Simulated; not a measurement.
Method: B3LYP-D3(BJ)/def2-TZVP. No frequencies were computed at this level.

Input for the program:
```yaml
crystal:
  periodic: [false, false, false]
  atoms:
    - { symbol: C, position_ang: [1.563452, -0.465922, -0.046566] }
    - { symbol: B, position_ang: [0.242605, -0.069115, 0.011615] }
    - { symbol: C, position_ang: [-1.233922, 0.374139, 0.050448] }
    - { symbol: H, position_ang: [2.030901, -1.133824, 0.660259] }
    - { symbol: H, position_ang: [2.259928, -0.151875, -0.808518] }
    - { symbol: H, position_ang: [-1.458482, 1.072951, 0.855296] }
    - { symbol: H, position_ang: [-1.916397, -0.470387, 0.140281] }
    - { symbol: H, position_ang: [-1.479359, 0.874618, -0.886908] }
basis:
  gaussian: { orbitals: def2-tzvp }
hamiltonian:
  xc: b3lyp
  dispersion: d3bj
relax:
  max_steps: 150
```

Output:

```
Functional definition: B3LYP
749 factors; their error is unknown
mean field evaluation 1: about -2819.9231 eV, gradient 7.3e1 eV
mean field evaluation 2: about -2813.2965 eV, gradient 8.0e1 eV
mean field evaluation 4: about -2831.7629 eV, gradient 6.7e0 eV
mean field evaluation 8: about -2831.8754 eV, gradient 3.9e-2 eV
mean field evaluation 16: about -2831.8628 eV, gradient 5.8e-5 eV
mean field -2831.86282118 eV, -104.0690391727 hartree, gradient 5.8e-5 eV, S^2 0.000000; 0 other end points of the search recorded, 0 dependent functions left out
reference -2831.86305746 eV, -104.0690478561 hartree; 11, 11 occupied and 112, 112 virtual orbitals, 749 factors
relax step   1: F+E_penalty+E_count = -2832.05159780 eV  Δ(F+E_penalty+E_count) = +0.000e0 eV  max|allowed force component| = 3.678e-1 eV/Å  Δτ_max = 0.0000 Å  (27 SCF iters, accepted)
these checks for a lower state are left out or cut short: starts, cluster_reference, orbital_swaps, neighbouring_geometries, increment
749 factors; their error is unknown
mean field -2831.86678090 eV, -104.0691846899 hartree, gradient 7.1e-6 eV, S^2 0.000000; 0 other end points of the search recorded, 0 dependent functions left out
reference -2831.86701670 eV, -104.0691933554 hartree; 11, 11 occupied and 112, 112 virtual orbitals, 749 factors
relax step   2: F+E_penalty+E_count = -2832.05613483 eV  Δ(F+E_penalty+E_count) = -4.537e-3 eV  max|allowed force component| = 2.682e-1 eV/Å  Δτ_max = 0.0424 Å  (32 SCF iters, accepted)
these checks for a lower state are left out or cut short: starts, cluster_reference, orbital_swaps, neighbouring_geometries, increment
749 factors; their error is unknown
mean field -2831.87365620 eV, -104.0694373525 hartree, gradient 6.4e-6 eV, S^2 0.000000; 0 other end points of the search recorded, 0 dependent functions left out
reference -2831.87389278 eV, -104.0694460465 hartree; 11, 11 occupied and 112, 112 virtual orbitals, 749 factors
relax step   3: F+E_penalty+E_count = -2832.06300921 eV  Δ(F+E_penalty+E_count) = -6.874e-3 eV  max|allowed force component| = 3.471e-1 eV/Å  Δτ_max = 0.0351 Å  (32 SCF iters, accepted)
these checks for a lower state are left out or cut short: starts, cluster_reference, orbital_swaps, neighbouring_geometries, increment
749 factors; their error is unknown
mean field evaluation 32: about -2831.8876 eV, gradient 3.5e-4 eV
mean field -2831.87505702 eV, -104.0694888316 hartree, gradient 6.3e-6 eV, S^2 0.000000; 0 other end points of the search recorded, 0 dependent functions left out
reference -2831.87529341 eV, -104.0694975187 hartree; 11, 11 occupied and 112, 112 virtual orbitals, 749 factors
relax step   4: F+E_penalty+E_count = -2832.06458465 eV  Δ(F+E_penalty+E_count) = -1.575e-3 eV  max|allowed force component| = 2.717e-1 eV/Å  Δτ_max = 0.0063 Å  (33 SCF iters, accepted)
these checks for a lower state are left out or cut short: starts, cluster_reference, orbital_swaps, neighbouring_geometries, increment
749 factors; their error is unknown
mean field -2831.87616290 eV, -104.0695294721 hartree, gradient 6.3e-6 eV, S^2 0.000000; 0 other end points of the search recorded, 0 dependent functions left out
reference -2831.87639900 eV, -104.0695381484 hartree; 11, 11 occupied and 112, 112 virtual orbitals, 749 factors
relax step   5: F+E_penalty+E_count = -2832.06595227 eV  Δ(F+E_penalty+E_count) = -1.368e-3 eV  max|allowed force component| = 1.031e-1 eV/Å  Δτ_max = 0.0124 Å  (33 SCF iters, accepted)
these checks for a lower state are left out or cut short: starts, cluster_reference, orbital_swaps, neighbouring_geometries, increment
749 factors; their error is unknown
mean field -2831.87673633 eV, -104.0695505452 hartree, gradient 2.7e-5 eV, S^2 0.000000; 0 other end points of the search recorded, 0 dependent functions left out
reference -2831.87697258 eV, -104.0695592271 hartree; 11, 11 occupied and 112, 112 virtual orbitals, 749 factors
relax step   6: F+E_penalty+E_count = -2832.06649494 eV  Δ(F+E_penalty+E_count) = -5.427e-4 eV  max|allowed force component| = 3.663e-2 eV/Å  Δτ_max = 0.0284 Å  (32 SCF iters, accepted)
these checks for a lower state are left out or cut short: starts, cluster_reference, orbital_swaps, neighbouring_geometries, increment
749 factors; their error is unknown
mean field -2831.87709789 eV, -104.0695638321 hartree, gradient 6.7e-6 eV, S^2 0.000000; 0 other end points of the search recorded, 0 dependent functions left out
reference -2831.87733401 eV, -104.0695725096 hartree; 11, 11 occupied and 112, 112 virtual orbitals, 749 factors
relax step   7: F+E_penalty+E_count = -2832.06682670 eV  Δ(F+E_penalty+E_count) = -3.318e-4 eV  max|allowed force component| = 1.215e-2 eV/Å  Δτ_max = 0.0189 Å  (31 SCF iters, accepted)
these checks for a lower state are left out or cut short: starts, cluster_reference, orbital_swaps, neighbouring_geometries, increment
749 factors; their error is unknown
mean field evaluation 64: about -2831.8772 eV, gradient 6.4e-6 eV
mean field -2831.87719030 eV, -104.0695672284 hartree, gradient 6.5e-6 eV, S^2 0.000000; 0 other end points of the search recorded, 0 dependent functions left out
reference -2831.87742638 eV, -104.0695759040 hartree; 11, 11 occupied and 112, 112 virtual orbitals, 749 factors
relax step   8: F+E_penalty+E_count = -2832.06688382 eV  Δ(F+E_penalty+E_count) = -5.712e-5 eV  max|allowed force component| = 2.235e-2 eV/Å  Δτ_max = 0.0150 Å  (31 SCF iters, accepted)
these checks for a lower state are left out or cut short: starts, cluster_reference, orbital_swaps, neighbouring_geometries, increment
749 factors; their error is unknown
mean field -2831.87714443 eV, -104.0695655425 hartree, gradient 6.6e-6 eV, S^2 0.000000; 0 other end points of the search recorded, 0 dependent functions left out
reference -2831.87738033 eV, -104.0695742117 hartree; 11, 11 occupied and 112, 112 virtual orbitals, 749 factors
relax step   9: F+E_penalty+E_count = -2832.06687265 eV  Δ(F+E_penalty+E_count) = +1.117e-5 eV  max|allowed force component| = 2.640e-2 eV/Å  Δτ_max = 0.0199 Å  (30 SCF iters, rejected (line search))
these checks for a lower state are left out or cut short: starts, cluster_reference, orbital_swaps, neighbouring_geometries, increment
749 factors; their error is unknown
mean field -2831.87720400 eV, -104.0695677316 hartree, gradient 6.3e-6 eV, S^2 0.000000; 0 other end points of the search recorded, 0 dependent functions left out
reference -2831.87744000 eV, -104.0695764046 hartree; 11, 11 occupied and 112, 112 virtual orbitals, 749 factors
relax step  10: F+E_penalty+E_count = -2832.06691558 eV  Δ(F+E_penalty+E_count) = -3.176e-5 eV  max|allowed force component| = 1.452e-2 eV/Å  Δτ_max = 0.0096 Å  (32 SCF iters, accepted)
these checks for a lower state are left out or cut short: starts, cluster_reference, orbital_swaps, neighbouring_geometries, increment
749 factors; their error is unknown
mean field -2831.87723617 eV, -104.0695689139 hartree, gradient 6.6e-6 eV, S^2 0.000000; 0 other end points of the search recorded, 0 dependent functions left out
reference -2831.87747200 eV, -104.0695775806 hartree; 11, 11 occupied and 112, 112 virtual orbitals, 749 factors
relax step  11: F+E_penalty+E_count = -2832.06696727 eV  Δ(F+E_penalty+E_count) = -5.170e-5 eV  max|allowed force component| = 1.347e-2 eV/Å  Δτ_max = 0.0195 Å  (31 SCF iters, accepted)
these checks for a lower state are left out or cut short: starts, cluster_reference, orbital_swaps, neighbouring_geometries, increment
749 factors; their error is unknown
mean field -2831.87724816 eV, -104.0695693547 hartree, gradient 6.2e-6 eV, S^2 0.000000; 0 other end points of the search recorded, 0 dependent functions left out
reference -2831.87748399 eV, -104.0695780211 hartree; 11, 11 occupied and 112, 112 virtual orbitals, 749 factors
relax step  12: F+E_penalty+E_count = -2832.06697681 eV  Δ(F+E_penalty+E_count) = -9.534e-6 eV  max|allowed force component| = 1.087e-2 eV/Å  Δτ_max = 0.0006 Å  (32 SCF iters, accepted)
these checks for a lower state are left out or cut short: starts, cluster_reference, orbital_swaps, neighbouring_geometries, increment
749 factors; their error is unknown
mean field evaluation 96: about -2831.8771 eV, gradient 3.5e-1 eV
mean field -2831.87726425 eV, -104.0695699457 hartree, gradient 6.2e-6 eV, S^2 0.000000; 0 other end points of the search recorded, 0 dependent functions left out
reference -2831.87750002 eV, -104.0695786102 hartree; 11, 11 occupied and 112, 112 virtual orbitals, 749 factors
relax step  13: F+E_penalty+E_count = -2832.06698920 eV  Δ(F+E_penalty+E_count) = -1.239e-5 eV  max|allowed force component| = 1.395e-3 eV/Å  Δτ_max = 0.0034 Å  (33 SCF iters, accepted)
749 factors; their error is unknown
mean field -2831.87726425 eV, -104.0695699457 hartree, gradient 6.2e-6 eV, S^2 0.000000; 1 other end points of the search recorded, 0 dependent functions left out
reference -2831.87750002 eV, -104.0695786102 hartree; 11, 11 occupied and 112, 112 virtual orbitals, 749 factors
Total energy: -2832.06722497 eV, -104.0765508736 hartree
Atom 0 at     1.556728    -0.465874    -0.046982 Å, force     0.000117    -0.000217     0.000278 eV/Å
Atom 1 at     0.233902    -0.083339     0.023401 Å, force    -0.001032     0.000236     0.000079 eV/Å
Atom 2 at    -1.225288     0.359510     0.059989 Å, force     0.001395    -0.000370     0.000216 eV/Å
Atom 3 at     2.039866    -1.052580     0.726425 Å, force    -0.000191     0.000714    -0.000463 eV/Å
Atom 4 at     2.195159    -0.201564    -0.882850 Å, force     0.000028    -0.000406     0.000096 eV/Å
Atom 5 at    -1.450448     1.034114     0.888368 Å, force    -0.000028    -0.000037    -0.000073 eV/Å
Atom 6 at    -1.927029    -0.476905     0.073611 Å, force    -0.000210    -0.000094    -0.000335 eV/Å
Atom 7 at    -1.414165     0.917222    -0.866055 Å, force    -0.000080     0.000175     0.000202 eV/Å
Dipole moment:    -0.340620     0.107352     0.000429 e Å
```

Cost: very roughly 40 core-seconds.
